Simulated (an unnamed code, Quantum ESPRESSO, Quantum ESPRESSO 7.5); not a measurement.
## 1T-SnTe2, 1 layer: biaxial strain by an ASE script

How do the band edges of 1T-SnTe2, 1 layer move against the vacuum when the sheet is stretched?

Main program and level: Quantum ESPRESSO 7.5; plane-wave DFT, PBE, GBRV ultrasoft pseudopotentials (geometry by the unnamed code with PAW datasets; geometry under PBE).

## 1. Starting point

The cell holds 3 atoms: 2 Te and 1 Sn. Its edges and angles: a = 3.785 Å, b = 3.785 Å, c = 18.002 Å, α = 90.0°, β = 90.0°, γ = 120.0°. It derives from SnTe2. Vacuum lies along c.

## 2. Geometry from the unnamed code

A relaxation in the unnamed code fixes the structure of this slab for the runs on it.

input.yaml

```yaml
crystal:
  lattice:
    - [3.784553, 0.0, 0.0]
    - [-1.8922765, 3.27751904, 0.0]
    - [0.0, 0.0, 18.0023461027]
  atoms:
    - { symbol: Te, position: [0.6666666667, 0.3333333333, 0.4166123658] }
    - { symbol: Sn, position: [0.0, 0.0, 0.5] }
    - { symbol: Te, position: [0.3333333333, 0.6666666667, 0.5833876342] }
kpoints:
  mp_grid: { grid: [12, 12, 1] }
hamiltonian:
  xc: pbe
scf:
  occupations: { method: fermi_dirac, width: 0.05 }
  convergence: { dr2_threshold: 1.0e-08 }
efield:
  axis: 3
  dipole_correction: true
  ramp_position: 0.97
  ramp_width: 0.04
relax:
  f_tol: 0.01
  cell: { fix: [c, alpha, beta] }
output:
  write_potential: true
  write_density: true
  volumetric_format: npy
```

Started as:

```sh
> dft run input.yaml --threads 4 --pin off --max-ram 8192MiB --backend cpu --events-out ev --progress --plain --runs-dir out
```

Numbers of over 12 decimals in the logs are rounded to 6 here.

Output:

```text
Warning: relax.cell: scf.convergence.dr2_threshold = 1e-8 eV is looser than the 3e-10 eV advised for a relaxation that steers and ends on the stress (1e-10 eV for each atom of the cell: 3). What an SCF threshold leaves in a stress goes as its square root, and in the free energy as the threshold itself, and one threshold admits the most on a small cell: [figures from the program's tests cut] Set scf.convergence.dr2_threshold to 3e-10 eV or tighter. The threshold is an SCF's pass mark: one that does not reach it within its budget of iterations ends unconverged, or closes short of it on a stop that the run arms, and scf.convergence.dr2_threshold's page says what that costs each kind of run
Engine: dft, aarch64-unknown-linux-gnu
Pseudopotentials: kind: paw
Pseudopotential: Te, paw, valence charge 16, recommended cutoff 420 eV (normal), Te.paw
Pseudopotential: Sn, paw, valence charge 14, recommended cutoff 420 eV (normal), Sn.paw
Functional definition: PBE
  parameter kappa = 0.804
  parameter beta = 0.066725
  exchange = pbe_x(kappa = kappa, mu = beta*pi^2/3)
  correlation = pbe_c(beta = beta)
Crystal: 3 atoms, lattice volume = 223.300 Å³
Basis set: ecut = 420 eV, 4393 PW (Γ), exchange–correlation on 54×54×250 points (8 copies of the dense FFT grid, shifted against one another)
Bands: 28, of which v1, the nominal top of the filled ones, is band 23 counted from 1 (22 counted from 0)
Symmetry: 6 space group operations
k-points: 19 of 144 (time reversal used)
Non-local potential: Te, projectors of the file, l = 0: 2, l = 1: 2, l = 2: 2, l = 3: 2
Non-local potential: Sn, projectors of the file, l = 0: 2, l = 1: 2, l = 2: 2, l = 3: 2
PAW form: soft (Blöchl's): semilocal exchange-correlation on the pseudo side does not see the compensation charge
PAW one-centre angular grid: Te, 590 points (default); XC on 64 Gauss nodes
PAW one-centre angular grid: Sn, 590 points (default); XC on 64 Gauss nodes
Initial density: superposition of atomic densities (neutral atoms: chi_scale 0, normalization atom), corrected by the library's trained network
Initial wavefunctions: pseudopotential atomic-orbital guess
Functional: x = pbe(κ = 0.804, μ = 0.219515), c = pbe(β = 0.066725)
SCF iter   1: F=—  HF=-19982.085174 eV  |F-HF|=—  |Δ(HF+E_count)|=         —  Δρ=1.49e-3  dr2=2.51e-2  ethr=1.77e-3  p=0.000 e·Å  D=7.01e-5 V/Å  ΔV_dip=-0.00 eV  dr2_dipole=2.70e-8  V_vac-E_F(+/−)=4.78/4.78 eV  ⟨swp⟩=9.7  Hψ=3032  notcnv=0
efield: sawtooth ramp at fractional position 0.9700 (set: `efield.ramp_position`, or a place that a band, a saddle search or an elastic batch's reference lends), width 0.0400; the density the first Hamiltonian is built on has a dipole p = 0.000 e·Å; the dipole correction subtracts the counter field D = 7.01e-5 V/Å, which shifts the + side's vacuum level by -0.00 eV against the − side's; the planar-averaged density in the ramp window peaks in size at 2.4e-5 e/Å³
preconditioner: auto → LDOS  [metal: Δε(μ)=0.058 eV  Ē_g=9.662 eV  σ=0.050 eV  W_gap=0.27  n_scr=42 (ndim 8)  ℏωp=9.9 eV  f_vac=0.626  D(μ)=1.32/eV (n_scr^D=4)  β→1.0]
SCF iter   2: F=—  HF=-19982.091059 eV  |F-HF|=—  |Δ(HF+E_count)|=   5.88e-3  Δρ=2.01e-3  dr2=3.32e-2  ethr=5.46e-5  p=-0.000 e·Å  D=-4.30e-5 V/Å  ΔV_dip=0.00 eV  dr2_dipole=6.21e-9  V_vac-E_F(+/−)=5.15/5.15 eV  ⟨swp⟩=3.1  Hψ=1340  notcnv=0  defer=10
SCF iter   3: F=—  HF=-19982.083353 eV  |F-HF|=—  |Δ(HF+E_count)|=   7.71e-3  Δρ=4.68e-4  dr2=3.50e-4  ethr=5.46e-5  p=-0.000 e·Å  D=-1.05e-5 V/Å  ΔV_dip=0.00 eV  dr2_dipole=1.58e-9  V_vac-E_F(+/−)=5.00/5.00 eV  ⟨swp⟩=2.8  Hψ=1064  notcnv=0  defer=10
SCF iter   4: F=—  HF=-19982.083199 eV  |F-HF|=—  |Δ(HF+E_count)|=   1.53e-4  Δρ=1.07e-4  dr2=3.96e-5  ethr=7.61e-7  p=-0.000 e·Å  D=-5.04e-6 V/Å  ΔV_dip=0.00 eV  dr2_dipole=6.64e-10  V_vac-E_F(+/−)=5.00/4.99 eV  ⟨swp⟩=2.3  Hψ=966  notcnv=0  defer=10
SCF iter   5: F=—  HF=-19982.083176 eV  |F-HF|=—  |Δ(HF+E_count)|=   2.37e-5  Δρ=2.00e-5  dr2=7.77e-7  ethr=8.60e-8  p=-0.000 e·Å  D=-4.59e-6 V/Å  ΔV_dip=0.00 eV  dr2_dipole=1.74e-10  V_vac-E_F(+/−)=4.99/4.99 eV  ⟨swp⟩=2.0  Hψ=885  notcnv=0  defer=10
SCF iter   6: F=—  HF=-19982.083163 eV  |F-HF|=—  |Δ(HF+E_count)|=   1.30e-5  Δρ=5.42e-6  dr2=7.20e-8  ethr=1.69e-9  p=-0.000 e·Å  D=-5.00e-6 V/Å  ΔV_dip=0.00 eV  dr2_dipole=1.85e-11  V_vac-E_F(+/−)=4.99/4.99 eV  ⟨swp⟩=2.8  Hψ=1003  notcnv=0  defer=10
SCF iter   7: F=-19982.083163 eV  HF=-19982.083163 eV  |F-HF|=8.26e-10  |Δ(HF+E_count)|=   1.02e-8  Δρ=1.15e-6  dr2=4.47e-9  ethr=2.17e-11  p=-0.000 e·Å  D=-5.07e-6 V/Å  ΔV_dip=0.00 eV  dr2_dipole=3.50e-12  V_vac-E_F(+/−)=4.99/4.99 eV  ⟨swp⟩=10.7  Hψ=3665  notcnv=0
SCF 1 converged in 7 iterations: F = -19982.083163 eV  dr2 = 4.47e-9
  greatest PAW one-centre occupation: 0.998 electrons in one spin orbital (limit 2), on the Te atom at site 0 (counted from 0), in its partial waves of l = 2
relax step   1: F+E_penalty+E_count = -19982.08316272 eV  Δ(F+E_penalty+E_count) = +0.000e0 eV  max|allowed force component| = 5.103e0 eV/Å  Δτ_max = 0.0000 Å  P = +10.699 GPa  Ω = 223.300 Å³  fix = [c, alpha, beta]  reactions: c +10.993 GPa  (7 SCF iters, accepted)
Crystal: 3 atoms, lattice volume = 230.172 Å³
Basis set: ecut = 420 eV, 4489 PW (Γ), exchange–correlation on 54×54×250 points (8 copies of the dense FFT grid, shifted against one another)
Initial density: handed on by an earlier stage of this run
Initial wavefunctions: those handed on with the density
iter 1 solved again at ethr=1.04e-4 eV; its pass at ethr=3.10e-3 eV (dr2=4.78e-2 eV) is discarded
SCF iter   1: F=—  HF=-19983.751199 eV  |F-HF|=—  |Δ(HF+E_count)|=         —  Δρ=4.92e-3  dr2=4.82e-2  ethr=1.04e-4  p=0.000 e·Å  D=4.26e-6 V/Å  ΔV_dip=-0.00 eV  dr2_dipole=7.96e-10  V_vac-E_F(+/−)=4.81/4.81 eV  ⟨swp⟩=2.0  Hψ=3387  notcnv=0
efield: sawtooth ramp at fractional position 0.9700 (set: `efield.ramp_position`, or a place that a band, a saddle search or an elastic batch's reference lends), width 0.0400; the density the first Hamiltonian is built on has a dipole p = 0.000 e·Å; the dipole correction subtracts the counter field D = 4.26e-6 V/Å, which shifts the + side's vacuum level by -0.00 eV against the − side's; the planar-averaged density in the ramp window peaks in size at 1.3e-6 e/Å³
preconditioner: auto → LDOS  [metal: Δε(μ)=0.159 eV  Ē_g=8.993 eV  σ=0.050 eV  W_gap=0.47  n_scr=40 (ndim 8)  ℏωp=9.8 eV  f_vac=0.604  D(μ)=1.01/eV (n_scr^D=4)  β→1.0]
[...]
SCF iter   7: F=-19984.253797 eV  HF=-19984.253797 eV  |F-HF|=6.48e-9  |Δ(HF+E_count)|=   2.21e-8  Δρ=7.96e-7  dr2=1.61e-9  ethr=2.17e-11  p=-0.000 e·Å  D=-1.52e-6 V/Å  ΔV_dip=0.00 eV  dr2_dipole=9.22e-15  V_vac-E_F(+/−)=5.03/5.03 eV  ⟨swp⟩=9.3  Hψ=3339  notcnv=0
SCF 3 converged in 7 iterations: F = -19984.253797 eV  dr2 = 1.61e-9
relax step   3: F+E_penalty+E_count = -19984.25379692 eV  Δ(F+E_penalty+E_count) = -5.103e-1 eV  max|allowed force component| = 7.373e-1 eV/Å  Δτ_max = 0.0276 Å  P = +1.588 GPa  Ω = 252.761 Å³  energy of the carried Pulay correction = -3.605e-3 eV  fix = [c, alpha, beta]  reactions: c +1.622 GPa  (7 SCF iters, accepted)
[...]
relax step   4: F+E_penalty+E_count = -19984.34421513 eV  Δ(F+E_penalty+E_count) = -9.042e-2 eV  max|allowed force component| = 1.671e-1 eV/Å  Δτ_max = 0.0452 Å  P = +0.401 GPa  Ω = 261.266 Å³  energy of the carried Pulay correction = -4.564e-3 eV  fix = [c, alpha, beta]  reactions: c +0.370 GPa  (7 SCF iters, accepted)
[...]
relax step   5: F+E_penalty+E_count = -19984.35109633 eV  Δ(F+E_penalty+E_count) = -6.881e-3 eV  max|allowed force component| = 1.994e-3 eV/Å  Δτ_max = 0.0104 Å  P = -0.011 GPa  Ω = 265.966 Å³  energy of the carried Pulay correction = -5.080e-3 eV  fix = [c, alpha, beta]  reactions: c +0.010 GPa  (6 SCF iters, accepted)
Basis set: ecut = 420 eV, 5089 PW (Γ), exchange–correlation on 60×60×250 points (8 copies of the dense FFT grid, shifted against one another)
Initial wavefunctions: pseudopotential atomic-orbital guess (no wavefunctions were taken with the density)
iter 1 solved again at ethr=1.62e-6 eV; its pass at ethr=3.10e-3 eV (dr2=7.43e-4 eV) is discarded
SCF iter   1: F=—  HF=-19984.350394 eV  |F-HF|=—  |Δ(HF+E_count)|=         —  Δρ=2.32e-4  dr2=5.38e-6  ethr=1.62e-6  p=-0.000 e·Å  D=-4.16e-6 V/Å  ΔV_dip=0.00 eV  dr2_dipole=2.79e-13  V_vac-E_F(+/−)=5.14/5.14 eV  ⟨swp⟩=3.1  Hψ=4011  notcnv=0
efield: sawtooth ramp at fractional position 0.9700 (set: `efield.ramp_position`, or a place that a band, a saddle search or an elastic batch's reference lends), width 0.0400; the density the first Hamiltonian is built on has a dipole p = -0.000 e·Å; the dipole correction subtracts the counter field D = -4.16e-6 V/Å, which shifts the + side's vacuum level by +0.00 eV against the − side's; the planar-averaged density in the ramp window peaks in size at 5.4e-6 e/Å³
preconditioner: auto → LDOS  [metal: Δε(μ)=0.028 eV  Ē_g=8.179 eV  σ=0.050 eV  W_gap=0.14  n_scr=40 (ndim 8)  ℏωp=9.1 eV  f_vac=0.600  D(μ)=1.50/eV (n_scr^D=4)  β→1.0]
SCF iter   2: F=—  HF=-19984.354964 eV  |F-HF|=—  |Δ(HF+E_count)|=   4.57e-3  Δρ=2.93e-5  dr2=2.27e-6  ethr=1.17e-8  p=-0.000 e·Å  D=-4.30e-6 V/Å  ΔV_dip=0.00 eV  dr2_dipole=1.15e-11  V_vac-E_F(+/−)=5.14/5.14 eV  ⟨swp⟩=3.0  Hψ=1266  notcnv=0
SCF iter   3: F=—  HF=-19984.354954 eV  |F-HF|=—  |Δ(HF+E_count)|=   1.03e-5  Δρ=9.42e-6  dr2=2.02e-7  ethr=4.94e-9  p=-0.000 e·Å  D=-4.05e-6 V/Å  ΔV_dip=0.00 eV  dr2_dipole=2.38e-14  V_vac-E_F(+/−)=5.14/5.14 eV  ⟨swp⟩=3.0  Hψ=1089  notcnv=0
SCF iter   4: F=-19984.354963 eV  HF=-19984.354963 eV  |F-HF|=4.83e-7  |Δ(HF+E_count)|=   8.55e-6  Δρ=1.77e-6  dr2=8.06e-9  ethr=2.17e-11  p=-0.000 e·Å  D=-4.20e-6 V/Å  ΔV_dip=0.00 eV  dr2_dipole=6.46e-13  V_vac-E_F(+/−)=5.14/5.14 eV  ⟨swp⟩=11.3  Hψ=4137  notcnv=0
SCF 6 converged in 4 iterations: F = -19984.354963 eV  dr2 = 8.06e-9
relax step   6: F+E_penalty+E_count = -19984.35496312 eV  Δ(F+E_penalty+E_count) = -3.867e-3 eV  max|allowed force component| = 9.880e-4 eV/Å  Δτ_max = 0.0000 Å  P = -0.009 GPa  Ω = 265.966 Å³  fix = [c, alpha, beta]  reactions: c +0.002 GPa  stress off target by 1.43e-2 GPa on what of the cell is left free  SCF on the basis re-selected at this cell (its energy is not comparable with the rows above)  (4 SCF iters)
basis re-selected at this cell: Δ(F+E_penalty+E_count) = -3.867e-3 eV, ΔP = +0.002 GPa vs the last step (what re-selecting the basis moved, of the pressure what is left beyond the Pulay correction that the steps carried, after the strain that the cell walked since its last selection, with what the two solves' SCF thresholds leave and, on support functions, any second-order correction that the steps lacked; it is no measure of the basis error at this ecutwfc). The dense FFT grid was sized anew with the basis: this SCF ran on 30×30×125 points, the steps before it on 27×27×125, so part of this shift can come from that change (see relax.cell in the input reference). [rest of the remark cut]
WARN: The input density's exchange-correlation potential varies sharply where the density is thin. Do not read a vacuum level from v_tot or v_xc, or from such a field of the output density. On a cell that repeats whose density bears no net charge and no dipole along the vacuum's axis use v_es (v_loc + v_h of the components); under efield.dipole_correction with no amplitude use v_es + v_field, which holds any external [...]
SCF converged after 4 iterations
Free energy (F): -19984.354963 eV
Harris-Foulkes:  -19984.354963 eV  (|F-HF|=4.83e-7)
Internal energy: -19984.342976 eV  (E = F + TS)
E sigma→0 (E₀):  -19984.348969 eV
Entropy (-TS):   -0.011987 eV (-3.996 meV/atom)
Fermi energy:    -0.177019 eV
Dipole field:    D = -0.000003 V/Å  (p = -0.000005 e·Å, saw-weighted, corrected)
Work function:   Φ+ = 5.1367 eV   Φ− = 5.1367 eV
Levels:          The Fermi level and band energies are counted from a zero that moves with the ramp; work functions are not
--- Per-component energies (eV) ---
  E_band       = -1022.614896
  E_kinetic    = 546.371030
  E_local      = -22388.445458  (includes V_loc(G=0)·N_el)
  E_nonlocal   = -651.949968
  E_hartree    = 11446.509212
  E_xc         = -628.967158
  E_vxc        = -301.607993  (∫ρ·V_xc dr)
  E_paw        = -13464.035621  (= ΣΔE_a)
  E_vpaw       = -1119.998054  (= ΣTr[D̂ρ^β])
  E_aug_tail   = -0.000398  (compensation charges beyond the density's cutoff)
  E_efield     = 0.000000  (sawtooth field / dipole correction)
  E_vefield    = 0.000027  (∫n·V_field dr)
  E_ewald      = 5156.175387
  E_smearing   = -0.011987  (= −TS)
  E_closure    = -0.000000  (closes the sum)
  Σ components = -19984.354963   (vs F -19984.354963, Δ=0.00e0)
--- Forces (eV/Å), atoms counted from 1 ---
  atom   1  Te     0.00000000     0.00000000    -0.00098196
  atom   2  Sn     0.00000000    -0.00000000    -0.00000611
  atom   3  Te     0.00000000    -0.00000000     0.00098803
  max |Σ_I F_I| component: 3.94e-8 eV/Å
--- Stress (GPa, compression-positive) ---
       -0.014305       0.000000       0.000000
       -0.000000      -0.014305       0.000000
       -0.000000       0.000000       0.001952
  P = ⅓ Tr σ = -0.0089 GPa (-0.089 kbar)
--- Band table (eV; the first three rows and the last of 19) ---
  k-point 0: bands = [... 19 lower, -0.6690, -0.6690, -0.2028, -0.2028, 0.6916, 2.4316, 3.0872, 3.0872, ... 1 higher]
  k-point 1: bands = [... 19 lower, -1.3469, -0.8990, -0.6044, -0.1490, 1.0915, 2.7369, 3.1291, 3.2311, ... 1 higher]
  k-point 2: bands = [... 19 lower, -1.6578, -1.3179, -1.2706, -0.1748, 1.1648, 2.8263, 3.5665, 3.8733, ... 1 higher]
  k-point 18: bands = [... 19 lower, -3.7016, -3.5114, -1.2662, -1.2662, 0.4656, 3.7861, 3.7861, 4.6457, ... 1 higher]
--- Relaxed structure (5 steps of the walk, 5 accepted, 1 SCFs on fresh bases) ---
  F+E_penalty+E_count = -19984.35496312 eV   max|allowed force component| = 9.880e-4 eV/Å   (the final SCF, on the basis selected at the relaxed cell)
  cell:  # Å, volume = 265.9657 Å³
    - [4.130313, 0, 0]
    - [-2.065156, 3.576956, 0]
    - [0, 0, 18.0023461027]
  atoms:
    - { symbol: Te, position: [0.666667, 0.333333, 0.400917] }
    - { symbol: Sn, position: [0, 0, 0.500000] }
    - { symbol: Te, position: [0.333333, 0.666667, 0.599083] }
```

Run time: 14 s. Hardware: 4 threads of Arm Neoverse V2, shared host; peak memory 0.6 GiB; 53 s of CPU time.

Step by step:

```tsv
step	energy less that of the first step (eV)	largest force component (eV/Å)	pressure (GPa)	volume (Å³)
1	0.0000	5.1031	10.70	223.30
2	-1.6603	1.8122	4.79	230.17
3	-2.1706	0.7373	1.59	252.76
4	-2.2611	0.1671	0.40	261.27
5	-2.2679	0.0020	-0.01	265.97
6*	-2.2718	0.0010	-0.01	265.97
```

Relaxation steps marked * repeat the geometry before them on a plane-wave basis chosen anew for their cell, so energy and pressure can jump there.

```tsv
cell as run	before	after	change
a (Å)	3.785	4.130	+9.1 %
b (Å)	3.785	4.130	+9.1 %
```

The atoms that moved most (Å, along periodic axes as changes of fractional coordinates times the final cell, across vacuum about the mean position):

```tsv
atom	dx	dy	dz	length
Te1	0.000	0.000	-0.283	0.283
Te3	0.000	0.000	0.283	0.283
```

The relaxed structure:

```cif
data_structure
_symmetry_space_group_name_H-M 'P 1'
_symmetry_Int_Tables_number 1
_cell_length_a 4.1303
_cell_length_b 4.1303
_cell_length_c 18.0023
_cell_angle_alpha 90.000
_cell_angle_beta 90.000
_cell_angle_gamma 120.000
_cell_volume 265.97
loop_
_atom_site_label
_atom_site_type_symbol
_atom_site_fract_x
_atom_site_fract_y
_atom_site_fract_z
_atom_site_occupancy
Te1 Te 0.66667 0.33333 0.40092 1
Sn2 Sn 0.00000 0.00000 0.50000 1
Te3 Te 0.33333 0.66667 0.59908 1
```

Numbers from this step:

* free energy: -19984.3550 eV
* energy at zero smearing: -19984.3490 eV
* smearing term TS: 0.01199 eV
* Fermi energy: -0.1770 eV
* symmetry operations: 6
* work function of the upper face: 5.137 eV
* work function of the lower face: 5.137 eV
* dipole along the normal: -4.80e-6 e·Å

(Part 1 of 3 ends here.)

[Logs are printed without paths, hosts, clocks, repeated set-up lines and the standing remarks that a program may print on its own settings, such as how far it seeks lower states.]

[Hosts, paths, dates, database ids (printed as entryN), source tags and the programs' standing remarks are cut or masked in the printed files.]

[Maps of the electrostatic potential energy from the unnamed code leave out the sawtooth potential of an applied field or a dipole correction, so their vacuum need not be flat; planar profiles and work functions include it.]
